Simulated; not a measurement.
Quick settings and what they miss: NaIrO₃ (P1, 10 atoms in the cell)

Self-consistent single point.

```xyz
10
Lattice="1.5385 -5.0721 0.0000 1.5385 5.0721 0.0000 0.0000 0.0000 7.1617" Properties=species:S:1:pos:R:3 pbc="T T T"
Na     1.5373     2.5275     1.7721
Na     1.5388    -2.5706     5.3688
Ir     1.5123     0.0155     3.5914
Ir     1.5458     0.0071    -0.0326
O      1.5770    -0.7835     1.7928
O      1.5330     0.7594     5.3634
O      1.5439    -3.8753     3.1579
O      1.5089     3.8854     4.0199
O      1.5334     3.9058     6.7392
O      1.5552    -3.8713     0.4550
```

Method of the run: PBEsol, default PAW files made with PBE (plane waves).

Base settings: basis.ecutwfc = 420 eV; kpoints.mp_grid.grid = 7 7 3; hamiltonian.xc = pbesol; hamiltonian.pseudopotentials = {kind: paw} (the program's default PAW files); scf.occupations.method = cold; scf.occupations.width = 0.1 eV.

Tight run (finer mesh or higher cutoff; not a proven limit): basis.ecutwfc: 420 eV → 590 eV; kpoints.mp_grid.grid: 7 7 3 → 10 10 5; scf.convergence.dr2_threshold: default (1e-07 eV) → 1e-09 eV. It gave Fermi level (on the code's own zero) 9.89 eV; pressure -4.01 GPa; largest force (vector length) 1.248 eV/Å.

Quick runs, as changes from the base:
- A: the base itself
- B: basis.ecutwfc: 420 eV → 250 eV; kpoints.mp_grid.grid: 7 7 3 → 3 3 3
- C: basis.ecutwfc: 420 eV → 250 eV; kpoints.mp_grid.grid: 7 7 3 → 6 6 6; scf.occupations.width: 0.1 eV → 0.5 eV; scf.convergence.dr2_threshold: default (1e-07 eV) → 0.001 eV
- D: basis.ecutwfc: 420 eV → 250 eV; kpoints.mp_grid.grid: 7 7 3 → 1 1 1; scf.occupations.method: cold → methfessel_paxton; scf.occupations.width: 0.1 eV → 0.5 eV; kpoints.mp_grid.shift: default → 0.5 0.5 0.5
- E: basis.ecutwfc: 420 eV → 210 eV; kpoints.mp_grid.grid: 7 7 3 → 4 4 4; hamiltonian.xc: pbesol → lda; scf.occupations.width: 0.1 eV → 0.136 eV; kpoints.mp_grid.shift: default → 0.5 0.5 0.5 [LDA (PW92)]
- F: kpoints.mp_grid.grid: 7 7 3 → 4 4 4; scf.occupations.method: cold → methfessel_paxton; scf.occupations.width: 0.1 eV → 0.5 eV

Energies are extrapolated to zero smearing width, which holds to low order in the width alone.

Dashes: time of B, D, E, F, under 30 s; energy of E, another energy zero.

† marks runs with another functional, U, potentials or spin treatment: their distance from the tight run is not a convergence error alone.

The count of work is k-points × plane waves × bands × iterations; it is no time. Core times come from one kind of shared machine and are given to one figure; runs under 30 s give none.

Pressures in the table are the program's without its Pulay estimate, at a fixed set of plane waves; the tight run's value above holds the estimate.

The starting cell comes from a database of computed structures (which also holds hypothetical and non-ambient phases and stackings), without a prior relaxation at this level. Its atoms were displaced at random from the sites of space group no. 63. Spin polarisation is off. In the base run, with a pressure of about -4 GPa the cell is away from its equilibrium volume at this level. In the base run, forces exceed 1 eV/Å.

```tsv
run	energy less tight (meV/atom)	pressure less tight (GPa)	largest miss in a force vector (eV/Å)	count of work / tight	core time / tight (rough)
A	4.6	-0.64	0.114	0.13	0.2
B	1471.5	-105.46	0.372	0.016	–
C	1478.2	-106.11	0.449	0.059	0.2
D	1564.3	-111.19	1.291	0.0011	–
E†	–	-273.61	0.704	0.022	–
F	6.9	-0.67	0.102	0.057	–
```

Among the runs at the tight run's level, the energy misses run from 4.6 to 1564.3 meV/atom.

Keys are those of the program.
